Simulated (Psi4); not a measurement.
C₄H₁₀Se, charge -1, doublet, at the geometry of the source list (a state made from the parent by changing its charge; the spin is typed, not shown lowest) (a gas-phase anion, which may not be bound at this level). Base run: HF/STO-3G run with Psi4.

Psi4 was given this input:
```
memory 2 GB

molecule {
-1 2
  C     2.66870000   -0.13940000    0.08260000
  C     1.20790000    0.08130000   -0.25570000
  Se    0.03750000   -0.97100000    0.94600000
  C    -1.59560000    0.12600000    0.77100000
  C    -2.31960000   -0.07170000   -0.54390000
  H     2.86020000    0.11910000    1.12300000
  H     2.94580000   -1.18250000   -0.06950000
  H     3.29890000    0.48460000   -0.55320000
  H     0.92590000    1.12810000   -0.11700000
  H     0.99250000   -0.21770000   -1.28420000
  H    -1.28090000    1.16220000    0.90480000
  H    -2.22370000   -0.16480000    1.61550000
  H    -2.64990000   -1.10240000   -0.64860000
  H    -1.67410000    0.17150000   -1.38530000
  H    -3.19360000    0.57660000   -0.58540000
}

set basis sto-3g
set reference uhf
set stability_analysis check
set scf_type pk

energy('scf')
print_variables()
```

The bond that is stretched is that between atoms 13 and 5. A test that says stable can miss a lower solution.

The base run was repeated with changes; each row names its change, and settings that it needs were set with it.

```tsv
change	ΔE vs base (kcal/mol)	<S^2>	outcome
base	0.000	0.783	converged
stability_analysis = follow; reference = uhf	-0.82	0.770	converged
bond × 1.25	26.30	0.782	converged
stability_analysis = follow; reference = uhf; bond × 1.25	25.84	0.772	converged
bond × 1.5	41.97	0.752	converged
stability_analysis = follow; reference = uhf; bond × 1.5	41.97	0.752	converged
bond × 1.8	31.26	0.751	converged
stability_analysis = follow; reference = uhf; bond × 1.8	31.26	0.751	converged
bond × 2.2	35.64	0.750	converged
stability_analysis = follow; reference = uhf; bond × 2.2	35.64	0.750	converged
bond × 3.0	116.1	1.683	converged
stability_analysis = follow; reference = uhf; bond × 3.0	-	-	not converged
```

Psi4 reported an instability in these rows: base; stability_analysis = follow; reference = uhf; bond × 1.25; stability_analysis = follow; reference = uhf; bond × 1.25; bond × 3.0; stability_analysis = follow; reference = uhf; bond × 3.0 (restricted rows aren't judged here).

A gas-phase anion may not be bound at this level; its values then depend on the basis.

On stretching, the SCF can end on different states; <S^2> shows the spin contamination of each.
